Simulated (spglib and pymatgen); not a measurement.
**Er₇(TeIr)₂: one structure**

```
CELL_PARAMETERS angstrom
     -1.96165     7.82439     4.71781
      1.96165    -7.82439     4.71781
      1.96165     7.82439    -4.71781
ATOMIC_POSITIONS crystal
  Er 0.45312 0.58504 0.86808
  Er 0.71696 0.58504 0.13192
  Er 0.06006 0.37550 0.68456
  Er 0.69094 0.37550 0.31544
  Er 0.37875 0.73258 0.64617
  Er 0.08641 0.73258 0.35383
  Er 0.00039 0.00039 0.00000
  Te 0.73649 0.23649 0.50000
  Te 0.33819 0.33819 0.00000
  Ir 0.83608 0.07392 0.76216
  Ir 0.31176 0.07392 0.23784
```

Problem. Compute the reciprocal basis b1, b2, b3 (a_i·b_j = 2π δ_ij).

Solution. rows in 1/Å:
```
0.0000  0.4015  0.6659
1.6015  0.0000  0.6659
1.6015  0.4015  0.0000
```

Zone volume 0.8564 Å⁻³.

Problem. How many irreducible k-points remain of a Γ-centred 12×12×12 mesh, with time reversal?

Solution. 280 of 1728.

The structure is the DFT-relaxed one (GGA, GGA+U or r2SCAN) of Materials Project entry mp-1206617. By spglib and pymatgen, symprec 0.01 Å.
